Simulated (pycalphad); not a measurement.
Effect of Zn content in Al-Zn

Computed with pycalphad from the COST 507 light-alloy database (1999), at 1 atm. The data set is of 1999 and partly superseded. Phase fractions are per mole of atoms. Diffusion is slow at the low end, where real alloys seldom reach equilibrium.

```
alloy             liquidus (K)  first solid  solidus (K)  phases at 440 K
----------------  ------------  -----------  -----------  ---------------
Al-0.25Zn (at.%)           932          fcc          931         fcc 1.00
Al-0.5Zn (at.%)            932          fcc          929         fcc 1.00
Al-0.74Zn (at.%)           931          fcc          926         fcc 1.00
Al-0.99Zn (at.%)           930          fcc          924         fcc 1.00
Al-1.49Zn (at.%)           928          fcc          920         fcc 1.00
Al-2.97Zn (at.%)           922          fcc          906         fcc 1.00
```
